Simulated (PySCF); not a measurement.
Gas-phase reaction: C₂F₆ + C₂H₂ (acetylene) → 3 CF₂ + CH₂

Energies from PySCF, thermal terms from the rigid-rotor harmonic-oscillator model, ideal gas at 1 bar. † marks an energy on the PBE0/def2-TZVP geometry and frequencies. CCSD(T) freezes the core. Open shells (unrestricted): CH₂ (multiplicity 3); the rest are closed-shell singlets. B3LYP is the form with VWN-RPA correlation. CCSD(T) isn't extrapolated to the basis-set limit. The harmonic model lacks anharmonicity and excited electronic states, which grow with temperature; levels with a mode under 35 cm⁻¹ are left out. Internal rotation in C₂F₆ is treated as a harmonic vibration of one conformer, which makes the entropy rough.

ΔH° and ΔS° at 298 K: B3LYP/def2-TZVP† 882 kJ, 386 J/K; CCSD(T)/def2-SVP† 913 kJ, 386 J/K; HF/def2-TZVP† 724 kJ, 386 J/K.

Problem. With the heat capacities included, give log10 K (1 bar) at 500, 600, 1200, 1400, 2000 K from B3LYP/def2-TZVP†, CCSD(T)/def2-SVP†, HF/def2-TZVP†.

Solution. 
| T (K) | B3LYP/def2-TZVP† | CCSD(T)/def2-SVP† | HF/def2-TZVP† |
|---|---|---|---|
| 500 | -72.0 | -75.3 | -55.5 |
| 600 | -56.7 | -59.4 | -43.0 |
| 1200 | -18.7 | -20.1 | -11.8 |
| 1400 | -13.3 | -14.5 | -7.5 |
| 2000 | -3.9 | -4.7 | 0.3 |
